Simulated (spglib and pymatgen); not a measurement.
```
Rb2NaInCl6
1.0
    0.00000     5.30335     5.30335
    5.30335     0.00000     5.30335
    5.30335     5.30335     0.00000
Rb Na In Cl
2 1 1 6
Cartesian
  2.65168   2.65168   2.65168
  7.95503   7.95503   7.95503
  5.30335   5.30335   5.30335
  0.00000   0.00000   0.00000
  8.06672   5.30335   5.30335
  2.53999   5.30335   5.30335
  5.30335   8.06672   5.30335
  5.30335   2.53999   5.30335
  5.30335   5.30335   8.06672
  5.30335   5.30335   2.53999
```

Q: Compute the reciprocal basis b1, b2, b3 (a_i·b_j = 2π δ_ij).

A: rows in 1/Å:
```
-0.5924   0.5924   0.5924
 0.5924  -0.5924   0.5924
 0.5924   0.5924  -0.5924
```

Zone volume 0.8315 Å⁻³.

Q: How many irreducible k-points remain of a Γ-centred 7×7×7 mesh, with time reversal?

A: 20 of 343.

Coordinates from mp-989547 of the Materials Project (computed, not measured). Analysis: spglib and pymatgen, 0.01 Å.
